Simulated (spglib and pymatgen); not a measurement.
```cif
data_C2Pr4Re4Si4
_chemical_formula_sum 'Pr4 Si4 Re4 C2'
_space_group_name_H-M_alt 'C2/m'
_space_group_IT_number 12
_space_group_name_Hall '-C 2y'
_cell_length_a 11.23971
_cell_length_b 4.09092
_cell_length_c 7.23440
_cell_angle_alpha 90.000
_cell_angle_beta 127.969
_cell_angle_gamma 90.000
loop_
_space_group_symop_operation_xyz
  'x, y, z'
  '-x, -y, -z'
  '-x, y, -z'
  'x, -y, z'
  'x+1/2, y+1/2, z'
  '-x+1/2, -y+1/2, -z'
  '-x+1/2, y+1/2, -z'
  'x+1/2, -y+1/2, z'
loop_
_atom_site_label
_atom_site_type_symbol
_atom_site_symmetry_multiplicity
_atom_site_Wyckoff_symbol
_atom_site_fract_x
_atom_site_fract_y
_atom_site_fract_z
_atom_site_occupancy
Pr1 Pr 4 i 0.07119 0.50000 0.30466 1
Si1 Si 4 i 0.15237 0.00000 0.70346 1
Re1 Re 4 i 0.20302 0.00000 0.08726 1
C1 C 2 a 0.00000 0.00000 0.00000 1
```

### Question
List the strongest reflections for neutron radiation (λ = 1.5401 Å).

### Answer
Simulated powder pattern, neutron, λ = 1.5401 Å (kinematic, ideal powder, no thermal factors, coherent scattering alone; the 30 strongest lines at most, above 1 %, up to 2θ = 90°):

| 2θ (°) | I/Imax (%) | hkl |
|---|---|---|
| 15.52 | 59 | (001) |
| 24.98 | 22 | (-1 1 1) |
| 31.93 | 19 | (111) |
| 32.50 | 36 | (-3 1 1) |
| 33.14 | 19 | (-4 0 1) |
| 34.32 | 100 | (-1 1 2) |
| 37.52 | 24 | (310) |
| 38.31 | 18 | (-2 0 3) |
| 39.04 | 23 | (-4 0 3) |
| 44.23 | 51 | (020) |
| 47.74 | 36 | (-1 1 3) |
| 48.74 | 24 | (-5 1 1) |
| 53.63 | 16 | (-6 0 1) |
| 55.54 | 15 | (-6 0 4) |
| 56.53 | 37 | (510) |
| 59.92 | 17 | (-2 2 3) |
| 60.05 | 15 | (113) |
| 60.45 | 22 | (-4 2 3) |
| 62.14 | 34 | (-7 1 3) |
| 65.53 | 19 | (-7 1 4) |
| 67.58 | 24 | (402) |
| 71.65 | 19 | (-3 1 5) |
| 71.97 | 21 | (-6 2 1) |
| 72.32 | 15 | (-2 2 4) |
| 73.60 | 21 | (-6 2 4) |
| 74.99 | 28 | (-1 3 2) |
| 83.94 | 16 | (-1 3 3) |
| 84.38 | 36 | (422) |
| 84.88 | 21 | (-7 1 6) |
| 89.98 | 19 | (-3 1 6) |

The structure is the DFT-relaxed one (GGA, GGA+U or r2SCAN) of Materials Project entry mp-1025384. (spglib and pymatgen; tolerance 0.01 Å.)
